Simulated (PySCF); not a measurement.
Gas-phase reaction: Si₂H₆ + 6 SiHCl₃ ⇌ 4 H₃SiSiCl₃ + 3 Cl₂

Energies from PySCF, thermal terms from the rigid-rotor harmonic-oscillator model, ideal gas at 1 bar. † marks an energy on the PBE0/def2-TZVP geometry and frequencies; other levels use their own. MP2 freezes the core. 6-31G* has spherical d functions here. All species are closed-shell singlets. B3LYP is the form with VWN-RPA correlation. H₃SiSiCl₃: computed as isolated molecules; such fragments, hydroxides, amides, oligomers or adducts are transient or little studied in the gas. MP2 isn't extrapolated to the basis-set limit; its ΔH°(298 K) is 1160.4 kJ in def2-SVP and 1145.5 kJ in def2-TZVPP. The harmonic model lacks anharmonicity and excited electronic states, which grow with temperature; levels with a mode under 35 cm⁻¹ are left out. Internal rotation in Si₂H₆, H₃SiSiCl₃ is treated as a harmonic vibration of one conformer, which makes the entropy rough.

```csv
level,"ΔE electronic, kJ","ΔH°(298 K), kJ","ΔS°(298 K), J/K","ΔG°(2500 K), kJ"
B3LYP/6-31G*,1026,1018,9,927
B3LYP/def2-TZVP†,1048,1040,14,936
HF/def2-TZVP†,1169,1161,14,1057
MP2/def2-SVP†,1168,1160,14,1056
PBE/def2-TZVP†,993,985,14,881
PBE0/def2-QZVP†,1048,1041,14,936
ωB97X-V/def2-TZVP†,1075,1067,14,963
```
ΔH° is lowest at PBE/def2-TZVP† and highest at HF/def2-TZVP†. No reference value is set beside these.
